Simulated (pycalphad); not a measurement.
**Effect of Cu content in Al-Cu**

All values are pycalphad results on the COST 507 light-alloy database (1999) (1 atm), not direct measurements. The data set is of 1999 and partly superseded. Amounts are mole fractions of atoms.

```tsv
alloy	liquidus (°C)	first solid	solidus (°C)	phases at 247 °C
Al-1.43Cu (at.%)	652	fcc	584	fcc 0.96, ALCU_THETA 0.04
Al-4.28Cu (at.%)	635	fcc	548	fcc 0.87, ALCU_THETA 0.13
Al-5.7Cu (at.%)	626	fcc	548	fcc 0.83, ALCU_THETA 0.17
Al-8.55Cu (at.%)	609	fcc	548	fcc 0.74, ALCU_THETA 0.26
```

Database names, with the compositions (at.%) that they take in these runs: ALCU_THETA: Al 67 Cu 32.
